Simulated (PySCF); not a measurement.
Gas-phase reaction: 3 SiBr₂ + 6 H ⇌ SiBr₄ + 2 SiH₃Br

Method: PySCF energies plus ideal-gas RRHO corrections (1 bar). The comparison is the NASA 1993 polynomial table, which mixes measured and estimated data. † marks an energy on the PBE0/def2-TZVP geometry and frequencies; other levels use their own. CCSD(T) freezes the core. 6-31G* has spherical d functions here. Open shells (unrestricted): H (multiplicity 2); the rest are closed-shell singlets. B3LYP is the form with VWN-RPA correlation. Br: all electrons, no relativistic terms. CCSD(T) isn't extrapolated to the basis-set limit. The harmonic model lacks anharmonicity and excited electronic states, which grow with temperature; levels with a mode under 35 cm⁻¹ are left out. Soft modes under 120 cm⁻¹ make the harmonic entropy rough for SiBr₄. The table's entry may be an old estimate for SiBr₂, SiBr₄, SiH₃Br (not checked at source).

ΔH° and ΔS° at 298 K: table -1723 kJ, -700 J/K; B3LYP/6-31G* -1661 kJ, -702 J/K; B3LYP/def2-TZVP† -1680 kJ, -700 J/K; BLYP/def2-TZVP† -1601 kJ, -700 J/K; CCSD(T)/def2-SVP† -1647 kJ, -700 J/K; HF/6-31G* -1420 kJ, -705 J/K.

Question: With the heat capacities included, give log10 K at 600, 1000, 1400, 1600, 1800 K for each.

Answer: 
| T (K) | table | B3LYP/6-31G* | B3LYP/def2-TZVP† | BLYP/def2-TZVP† | CCSD(T)/def2-SVP† | HF/6-31G* |
|---|---|---|---|---|---|---|
| 600 | 112.8 | 107.3 | 109.0 | 102.1 | 106.2 | 86.1 |
| 1000 | 51.9 | 48.6 | 49.7 | 45.6 | 48.0 | 35.7 |
| 1400 | 25.8 | 23.4 | 24.2 | 21.3 | 23.0 | 14.0 |
| 1600 | 17.6 | 15.5 | 16.2 | 13.6 | 15.2 | 7.2 |
| 1800 | 11.3 | 9.3 | 10.0 | 7.7 | 9.1 | 2.0 |
Ten kJ in ΔG° is worth 0.87 decades in K at 600 K and 0.29 at 1800 K. Holding ΔH° and ΔS° at their 298 K values would give 13.5 (table), 11.6 (B3LYP/6-31G*), 12.2 (B3LYP/def2-TZVP†) at 1800 K.
